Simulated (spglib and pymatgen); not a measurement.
# MgZn$_{2}$(AsO$_{4}$)$_{2}$ in P2₁/c

Space group P2₁/c (No. 14); a = 5.353 Å, b = 8.585 Å, c = 9.030 Å, α = γ = 90.00°, β = 119.76°

| atom | site | symmetry | x | y | z |
|---|---|---|---|---|---|
| Mg | 2a | -1 | 0.0000 | 0.0000 | 0.0000 |
| Zn | 4e | 1 | 0.0183 | 0.3609 | 0.1117 |
| As | 4e | 1 | 0.6486 | 0.1934 | 0.1933 |
| O | 4e | 1 | 0.7269 | 0.1370 | 0.0396 |
| O | 4e | 1 | 0.2067 | 0.5672 | 0.1359 |
| O | 4e | 1 | 0.1767 | 0.8717 | 0.2451 |
| O | 4e | 1 | 0.2842 | 0.1965 | 0.1155 |

Problem. List all atoms of the conventional cell.

Solution. 26 atoms, in fractional coordinates:

| atom | x | y | z |
|---|---|---|---|
| Mg | 0.0000 | 0.0000 | 0.0000 |
| Mg | 0.0000 | 0.5000 | 0.5000 |
| Zn | 0.0183 | 0.1391 | 0.6117 |
| Zn | 0.0183 | 0.3609 | 0.1117 |
| Zn | 0.9817 | 0.6391 | 0.8883 |
| Zn | 0.9817 | 0.8609 | 0.3883 |
| As | 0.3514 | 0.6934 | 0.3067 |
| As | 0.3514 | 0.8066 | 0.8067 |
| As | 0.6486 | 0.1934 | 0.1933 |
| As | 0.6486 | 0.3066 | 0.6933 |
| O | 0.2731 | 0.6370 | 0.4604 |
| O | 0.2731 | 0.8630 | 0.9604 |
| O | 0.7269 | 0.1370 | 0.0396 |
| O | 0.7269 | 0.3630 | 0.5396 |
| O | 0.2067 | 0.5672 | 0.1359 |
| O | 0.2067 | 0.9328 | 0.6359 |
| O | 0.7933 | 0.0672 | 0.3641 |
| O | 0.7933 | 0.4328 | 0.8641 |
| O | 0.1767 | 0.6283 | 0.7451 |
| O | 0.1767 | 0.8717 | 0.2451 |
| O | 0.8233 | 0.1283 | 0.7549 |
| O | 0.8233 | 0.3717 | 0.2549 |
| O | 0.2842 | 0.1965 | 0.1155 |
| O | 0.2842 | 0.3035 | 0.6155 |
| O | 0.7158 | 0.6965 | 0.3845 |
| O | 0.7158 | 0.8035 | 0.8845 |

Coordinates from mp-1210656 of the Materials Project (computed, not measured). Analysis: spglib and pymatgen, 0.01 Å.
